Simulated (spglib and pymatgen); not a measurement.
Simulated powder pattern, Cu Kα, λ = 1.54184 Å (kinematic, ideal powder, no thermal factors, no anomalous dispersion; the 14 strongest lines at most, above 1 %, up to 2θ = 90°):

| 2θ (°) | I/Imax (%) |
|---|---|
| 3.66 | 100 |
| 7.33 | 12 |
| 18.38 | 1.2 |
| 22.10 | 1.6 |
| 25.84 | 1.3 |

Task: Pick the candidate that matches the pattern.
(A) C, P6/mmm (No. 191), a = b = 2.4680 Å, c = 19.9983 Å, α = β = 90.00°, γ = 120.00°
(B) C, P6/mmm (No. 191), a = b = 2.4560 Å, c = 3.6597 Å, α = β = 90.00°, γ = 120.00°
(C) C, C2/m (No. 12), a = 4.2635 Å, b = 2.4741 Å, c = 3.7381 Å, α = γ = 90.00°, β = 93.99°
(D) C, P-3m1 (No. 164), a = b = 2.4562 Å, c = 24.1340 Å, α = β = 90.00°, γ = 120.00°

Result: D, C, P-3m1 (No. 164), a = b = 2.4562 Å, c = 24.1340 Å, α = β = 90.00°, γ = 120.00°

Other candidates: C, DFT-relaxed, Materials Project mp-1040425; C, DFT-relaxed, Materials Project mp-568806; C, DFT-relaxed, Materials Project mp-632329.

Coordinates from mp-990424 of the Materials Project (computed, not measured). By spglib and pymatgen, symprec 0.01 Å.
